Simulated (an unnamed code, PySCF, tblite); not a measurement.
Dissociation curve of C2 (anion, charge -1), doublet.

Levels: UHF/LANL2DZ = unrestricted Hartree-Fock/LANL2DZ in PySCF 2.14.0; GFN2-xTB, 300 K electronic temperature (tblite); UMP2/3-21G = unrestricted MP2 (frozen core)/3-21G (PySCF); MRCISD+Q = FIC MRCISD+Q on CASSCF(9,8)/aug-cc-pVTZ, frozen core (unnamed code).

Energies relative to the lowest point of each curve near equilibrium, in kJ/mol; the last columns give the difference from MRCISD+Q:

```
R / Å  UHF/LANL2DZ  GFN2-xTB  UMP2/3-21G  MRCISD+Q  UHF/LANL2DZ − MRCISD+Q  GFN2-xTB − MRCISD+Q  UMP2/3-21G − MRCISD+Q
-----  -----------  --------  ----------  --------  ----------------------  -------------------  ---------------------
0.99         561.8     442.5       542.6     512.8                    49.0                -70.4                   29.8
1.09         196.1     120.4       172.3     174.2                    21.9                -53.8                   -1.9
1.13         114.3      56.7        89.8      98.9                    15.3                -42.2                   -9.1
1.16          70.6      26.3        46.9      59.0                    11.5                -32.7                  -12.1
1.22          18.3       0.0         2.8      12.6                     5.7                -12.6                   -9.8
1.26           3.2       1.9         0.0       1.2                     2.0                  0.7                   -1.2
1.28           0.0       7.3         4.9       0.0                     0.0                  7.3                    4.9
1.33           1.4      30.7        30.3       7.8                    -6.4                 22.9                   22.4
1.39          15.1      72.5        74.3      32.5                   -17.4                 39.9                   41.7
1.44          32.2     114.4       115.1      61.9                   -29.6                 52.5                   53.2
1.53          68.2     196.8       187.9         —                       —                    —                      —
1.69         130.1     305.6       296.6         —                       —                    —                      —
1.90         193.2     447.0       393.6         —                       —                    —                      —
2.07         230.6     552.9       447.6         —                       —                    —                      —
2.22         256.4     634.8       484.9         —                       —                    —                      —
2.52         294.0     761.4       541.9         —                       —                    —                      —
2.76         314.7     828.2       576.7         —                       —                    —                      —
3.10         334.5     880.7       615.3         —                       —                    —                      —
3.41         346.2     898.9       641.6         —                       —                    —                      —
3.82         356.3     903.2       663.9         —                       —                    —                      —
4.32         363.8     897.6       676.1         —                       —                    —                      —
5.00         369.4         —       681.2         —                       —                    —                      —
```

UHF/LANL2DZ is furthest from MRCISD+Q at 0.99 (49.0 kJ/mol, above); its mean absolute difference over the points is 15.9 kJ/mol.

GFN2-xTB is furthest from MRCISD+Q at 0.99 (-70.4 kJ/mol, below); its mean absolute difference over the points is 33.5 kJ/mol.

UMP2/3-21G is furthest from MRCISD+Q at 1.44 (53.2 kJ/mol, above); its mean absolute difference over the points is 18.6 kJ/mol.

Dashes: no converged value, or the column stops at the first point that the program doubted or that broke a chosen test of continuity, which isn't proof of a fault.

The unrestricted determinant behind UHF/LANL2DZ, UMP2/3-21G is spin-contaminated at 1.16 to 5.00 Å (<S²> up to 2.8, against 0.75 for a pure doublet). Where the anion isn't bound against loss of the electron, the finite basis alone holds it. The natural occupations jump between 1.44 and 1.53 Å in the active space behind MRCISD+Q.
